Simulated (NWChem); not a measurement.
C2H7FSi; SMILES CC[SiH2]F

```xyz
11

Si     0.5386    -0.7533     0.1650
F     -0.9066    -1.4711    -0.1623
C      0.4847     1.0272    -0.4332
C     -0.6248     1.8708     0.2110
H      0.7418    -0.8181     1.6544
H      1.6117    -1.5345    -0.5418
H      1.4886     1.4675    -0.2363
H      0.3781     1.0095    -1.5402
H     -1.6251     1.4360     0.0106
H     -0.5063     1.9264     1.3130
H     -0.6289     2.9107    -0.1748
```
Atoms are numbered in this order, from 1.

Computed with NWChem. Medium grid unless said otherwise, to which SCAN and Minnesota functionals are sensitive. All runs use the structure optimised with PBE-D3(BJ)/def2-SVP. Hybrids' shares of exact exchange are those that their runs print; pure functionals count as 0. The functionals differ in more than this share.

```csv
row,share of exact exchange,highest occupied level (eV)
PBE/def2-SVP,0.00,-7.18
r2SCAN/def2-SVP,0.00,-7.54
B3LYP/def2-SVP,0.20,withheld
PBE0/def2-SVP,0.25,-8.59
M06/def2-SVP,0.27,-8.58
MPW1K/def2-SVP,0.43,-9.63
BHandHLYP/def2-SVP,0.50,-9.89
```

Fit a straight line of the last column on the one before it, predict the withheld value, and compare with the run.


1. Means of the 6 shown rows: x = 0.242, y = -8.568. Slope Σ(x − x̄)(y − ȳ)/Σ(x − x̄)² = -1.126/0.2199 = -5.121; intercept -7.331.
2. The shown rows scatter about the line by 0.125 (root mean square); the largest residual is -0.21, at r2SCAN/def2-SVP.
3. At x = 0.20 (B3LYP/def2-SVP; inside the shown range) the line gives -8.36.
4. The run gives -8.35, +0.01 from the line, 0.1 times the scatter.
